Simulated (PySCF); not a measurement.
PySCF is run on MgS (F-43m, 2 atoms in the cell), and the run fails. The aim is a self-consistent single point with DFT LDA, Gaussian basis gth-dzvp-molopt-sr, GTH pseudopotentials gth-pade, FFT density fitting with multigrid.

Cell that was meant: a = 4.0066 Å, b = 4.0066 Å, c = 4.0066 Å, α = 60.00°, β = 60.00°, γ = 60.00°.

Part of the input:

```python
    pseudo='gth-pade',
    ke_cutoff=350,
    precision=1e-06,
    charge=2,
    max_memory=2000,
    verbose=4,
)
```

The program printed (abridged):

```
init E= -73.0867817860335
WARN: HOMO 0.159745394639 == LUMO 0.15974565101
cycle= 1 E= -73.4383818633184  delta_E= -0.352  |g|= 0.948  |ddm|= 7.23
WARN: HOMO 0.0579625813782 == LUMO 0.0579625899752
cycle= 2 E= -73.4406397278732  delta_E= -0.00226  |g|=  0.9  |ddm|= 3.67
  HOMO = 0.11378485401  LUMO = 0.117181910775  gap/eV = 0.09244
cycle= 3 E= -73.478469212303  delta_E= -0.0378  |g|= 0.0656  |ddm|= 2.81
WARN: HOMO 0.115227495296 == LUMO 0.115491517987
cycle= 4 E= -73.4784483215006  delta_E= 2.09e-05  |g|= 0.067  |ddm|= 2.44
  HOMO = 0.112147663558  LUMO = 0.115720589917  gap/eV = 0.09722
   [... lines left out ...]
cycle= 26 E= -73.4786105831047  delta_E= 2.16e-06  |g|= 0.0415  |ddm|= 1.83
WARN: HOMO 0.113331261113 == LUMO 0.1133744269
cycle= 27 E= -73.4786408446105  delta_E= -3.03e-05  |g|= 0.0396  |ddm|= 1.44
WARN: HOMO 0.113330679559 == LUMO 0.113447359943
cycle= 28 E= -73.4786117185351  delta_E= 2.91e-05  |g|= 0.0417  |ddm|= 2.32
WARN: HOMO 0.113307416801 == LUMO 0.113543867443
cycle= 29 E= -73.4786085589651  delta_E= 3.16e-06  |g|= 0.0425  |ddm|= 0.0889
WARN: HOMO 0.113376303402 == LUMO 0.113514585513
cycle= 30 E= -73.4786055183582  delta_E= 3.04e-06  |g|= 0.0424  |ddm|= 0.369
SCF not converged.
SCF energy = -73.4786055183582
Makov-Payne correction for charged 3D PBC systems
Traceback (most recent call last):
   [... frames left out ...]
ValueError: shapes (274625,) and (3723875,) not aligned: 274625 (dim 0) != 3723875 (dim 0)
```

Q: From the messages shown, name the fault and mend the input.

A: The fault is an unintended net charge; here the program stops on it instead of giving results. To fix it, remove the charge. The program stopped with an error at about iteration 30.

An input that runs soundly differs in these lines (not the only fix; some lines may just follow from the change or write a value another way):
```diff
-    charge=2,
```

With that input, the run converged in 6 iterations: free energy E − TS -1998.6801 eV; top of the valence band (on the code's own zero) 3.28 eV; gap on the k-point mesh 2.81 eV (DFT LDA, Gaussian basis gth-dzvp-molopt-sr, GTH pseudopotentials gth-pade, FFT density fitting with multigrid).

On the sound input: the starting cell comes from a database of computed structures (which also holds hypothetical and non-ambient phases and stackings), without a prior relaxation at this level. Values carry the incompleteness of an atom-centred basis. The mesh is very coarse (it stands for a supercell whose shortest vector is 8 Å): a converged loop gives no converged values here.
